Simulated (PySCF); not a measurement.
C2HF4, SMILES F[C](F)C(F)F (connectivity only; charge and spin as stated), charge +1, multiplicity 1. Atoms are numbered in the order given.

```xyz
7

F      1.3704     0.0477     1.0561
C      0.7314    -0.0506     0.0000
F      1.3704     0.0477    -1.0561
C     -0.7963    -0.3586     0.0000
F     -1.2990     0.1703     1.1024
F     -1.2990     0.1703    -1.1024
H     -0.8945    -1.4694     0.0000
```
Charge +1, spin multiplicity 1.

Coordinates come from a B3LYP-D3(BJ)/def2-SVP optimisation. The multiplicity is an assumed one; other spin states were not compared. The isomer is the one that the SMILES or the coordinates give; other isomers of the formula were not compared. The values are those of a single conformer.

Two levels are set side by side: PBE/pcSseg-1 (PySCF) and PBE0/pcSseg-1 (PySCF). GIAO shifts against CFCl3 (¹⁹F), TMS (¹H), TMS (¹³C) at the same level; non-relativistic, no solvent, atoms listed together averaged. Differences are taken from unrounded values.

| quantity | PBE0 | PBE | PBE minus PBE0 |
|---|---|---|---|
| δ(¹⁹F) of F1, F3 (ppm) | 143.0 | 128.7 | -14.3 |
| δ(¹³C) of C2 (ppm) | 216.3 | 213.8 | -2.5 |
| δ(¹³C) of C4 (ppm) | 116.2 | 120.9 | 4.7 |
| δ(¹⁹F) of F5, F6 (ppm) | -140.7 | -153.9 | -13.3 |
| δ(¹H) of H7 (ppm) | 7.47 | 7.72 | 0.24 |

Rough cost on one machine, each run with all the roots and properties that it gave: PBE0 against PBE within a factor of 2.
